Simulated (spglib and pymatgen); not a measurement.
**W₃(SeS₂)₂: one structure**

W$_{3}$(SeS$_{2}$)$_{2}$: trigonal, a = 3.2253 Å, b = 3.2253 Å, c = 28.5095 Å, α = 90.00°, β = 90.00°, γ = 120.00°.

### Question
Give the spacings of the planes (133) and (223) and the angle between them.

### Answer
d(133) = 0.772 Å, d(223) = 0.803 Å, angle between normals 16.0°; both lie in the zone [3 3 -4].

### Question
Compute d for (-1 2 1) and (1 0 -1) and their interplanar angle.

### Answer
d(-1 2 1) = 1.610 Å, d(1 0 -1) = 2.780 Å, angle between normals 90.3°; both lie in the zone [-1 0 -1].

### Question
Give the spacings of the planes (-1 3 1) and (-1 0 2) and the angle between them.

### Answer
d(-1 3 1) = 1.055 Å, d(-1 0 2) = 2.741 Å, angle between normals 100.3°; both lie in the zone [613].

Structure: Materials Project mp-1025577, relaxed with DFT. (spglib and pymatgen; tolerance 0.01 Å.)
